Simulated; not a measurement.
Related cells compared by their lattice constants.

Cell A: Al(CrB)2 (Cmmm), 5 atoms in the cell; this is a cell whose start was taken from, or built on, an entry of a structure database, and that this text hasn't matched to a measured one; spin state with PBE: no moments, k-point mesh 12×12×12 on the run's own vectors.
```yaml
crystal:
  lattice:
    - [2.92218, 0.00000, 0.00000]
    - [0.00000, 0.00000, -2.93299]
    - [-1.46109, 5.52401, 0.00000]
  atoms:
    - { symbol: Al, position: [0.00000, 0.00000, 0.00000] }
    - { symbol: Cr, position: [0.35191, 0.50000, 0.70382] }
    - { symbol: Cr, position: [0.64809, 0.50000, 0.29618] }
    - { symbol: B, position: [0.20576, 0.00000, 0.41152] }
    - { symbol: B, position: [0.79424, 0.00000, 0.58848] }
```

Cell B: a slab of composition Cr2B2, 4 atoms, rectangular cell of 2.87 × 2.95 Å (8.5 Å²), symmetry Pmma within 0.02 Å, 2.3 Å thick under 16 Å of vacuum, in-plane vectors relaxed; planes from bottom to top: Cr | B × 2 | Cr; a model cell; spin state with PBE: parallel moments, net moment 4.3 μB a cell, k-point mesh 12×12×1.
```xyz
4
Lattice="2.8745 0.0000 0.0000 0.0000 2.9482 0.0000 0.0000 0.0000 18.2409" Properties=species:S:1:pos:R:3 pbc="T T T"
Cr     1.4372     1.4741     7.9901
B      0.0000     0.0000     8.6126
B      1.4372     0.0000     9.6284
Cr     0.0000     1.4741    10.2508
```

Plane-wave PAW calculations with the program, its PAW set soft_1. Each column's cells are at rest at that level. Cells are local rest points, mostly with their start's symmetry. The meshes named are those of the closing points. Distinct lengths of the conventional cell; for sheets those of the run's cell.

Values (Å):

| system | PBE |
|---|---|
| A | 2.922, 11.048, 2.933 |
| B | 2.874, 2.948 (in plane) |

With PBE the first length of A exceeds that of B by 0.048 Å.
